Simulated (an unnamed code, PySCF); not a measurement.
The pair A = PH3 (SMILES P) (first 4 atoms), B = CH2O2 (SMILES O=CO); geometry from B3LYP-D3(BJ)/def2-TZVP.
(charge 0, multiplicity 1):
```
atom    x (Å)    y (Å)    z (Å)
----  -------  -------  -------
P     -0.2457  -0.0986   0.3634
H      0.6291  -1.2041   0.4904
H     -1.4116  -0.8693   0.5884
H     -0.3304  -0.2001  -1.0504
O     -0.1992  -0.7393   3.5312
C      0.0023   0.3870   3.8891
O      0.1268   0.7761   5.1675
H      0.1116   1.2472   3.2184
H      0.0244  -0.0107   5.7289
```

Correlated levels freeze the cores. CBS: X⁻³ extrapolation of the correlation energy, Hartree–Fock from the larger set. MP2 and its Hartree–Fock in aug-cc-pV(T+d)Z are density fitted.

The values were computed with the unnamed code with Gaussian orbitals; PySCF for the dispersion terms. Each number belongs to the level named beside it.

The monomers are drawn apart, rigid, along the line of their centres of mass. Counterpoise-corrected interaction energies (kcal/mol):

| level | R = 5.214 Å | R = 6.507 Å |
|---|---|---|
| PBE/def2-TZVPPD | -0.5506 | -0.1540 |
| PBE-D3(BJ)/def2-TZVPPD | -0.8135 | -0.2201 |
| wB97M-V/def2-TZVPPD | -0.7198 | -0.2163 |
| MP2/CBS(aug-cc-pV(D+d)Z, aug-cc-pV(T+d)Z) + ΔCCSD(T)/aug-cc-pV(D+d)Z | -0.7203 | -0.2125 |

Problem. R is the distance of the centres of mass. Find the local exponent m of E ∝ R⁻ᵐ between the two points.

Solution. 
m = ln(E₁/E₂)/ln(R₂/R₁): PBE/def2-TZVPPD 5.8; PBE-D3(BJ)/def2-TZVPPD 5.9; wB97M-V/def2-TZVPPD 5.4; MP2/CBS(aug-cc-pV(D+d)Z, aug-cc-pV(T+d)Z) + ΔCCSD(T)/aug-cc-pV(D+d)Z 5.5. For scale, two fixed dipoles give m = 3, dipole and quadrupole 4, quadrupoles 5, and dispersion or dipole-induced dipole 6 at long range; at these distances several terms mix, and what is left of overlap and damping shifts m, so it need not match one of them.
